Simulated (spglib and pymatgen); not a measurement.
# Li$_{4}$SiPt$_{3}$ structure problem

```cif
data_Li24Pt18Si6
_chemical_formula_sum 'Li24 Si6 Pt18'
_space_group_name_H-M_alt 'R32 :H'
_space_group_IT_number 155
_space_group_name_Hall 'R 3 2"'
_cell_length_a 6.98871
_cell_length_b 6.98871
_cell_length_c 16.50053
_cell_angle_alpha 90.000
_cell_angle_beta 90.000
_cell_angle_gamma 120.000
loop_
_atom_site_label
_atom_site_type_symbol
_atom_site_symmetry_multiplicity
_atom_site_Wyckoff_symbol
_atom_site_fract_x
_atom_site_fract_y
_atom_site_fract_z
_atom_site_occupancy
Li1 Li 6 c 0.00000 0.00000 0.27510 1
Li2 Li 18 f 0.07028 0.42788 0.08528 1
Si1 Si 6 c 0.00000 0.00000 0.10088 1
Pt1 Pt 9 e 0.39188 0.39188 0.50000 1
Pt2 Pt 9 d 0.26365 0.26365 0.00000 1
```

### Question
Which lines does a powder of this crystal give with neutron radiation (λ = 1.5401 Å)?

### Answer
Simulated powder pattern, neutron, λ = 1.5401 Å (kinematic, ideal powder, no thermal factors, coherent scattering alone; the 30 strongest lines at most, above 1 %, up to 2θ = 90°):

```csv
2θ (°),I/Imax (%),hkl
15.58,56,(1 0 -1 1)
25.46,100,(1 1 -2 0)
29.99,11,(0 2 -2 1)
32.52,32,(0006)
39.73,16,(2 1 -3 1)
40.39,9.0,(2 0 -2 5)
41.75,66,(1 1 -2 6)
44.88,15,(3 0 -3 0)
45.28,12,(2 1 -3 4)
48.36,32,(1 2 -3 5)
48.92,6.5,(0 2 -2 7)
54.92,28,(1 3 -4 1)
55.83,6.2,(3 1 -4 2)
55.95,25,(2 1 -3 7)
56.51,18,(0 3 -3 6)+(3 0 -3 6)
61.47,21,(4 0 -4 1)
61.95,11,(3 1 -4 5)
62.96,14,(2 2 -4 6)
67.63,11,(3 2 -5 1)
68.44,8.9,(2 3 -5 2)
68.55,9.5,(1 3 -4 7)
73.98,18,(2 3 -5 5)
74.00,33,(1 1 -2 12)
75.74,6.5,(1 2 -3 11)
80.13,17,(3 2 -5 7)
84.89,8.7,(2 4 -6 1)
85.03,6.8,(3 3 -6 3)
85.33,11,(3 0 -3 12)+(0 3 -3 12)
87.02,12,(3 1 -4 11)
88.64,15,(2 4 -6 4)
```

Structure: Materials Project mp-1105613, relaxed with DFT. Worked out with spglib and pymatgen to 0.01 Å.
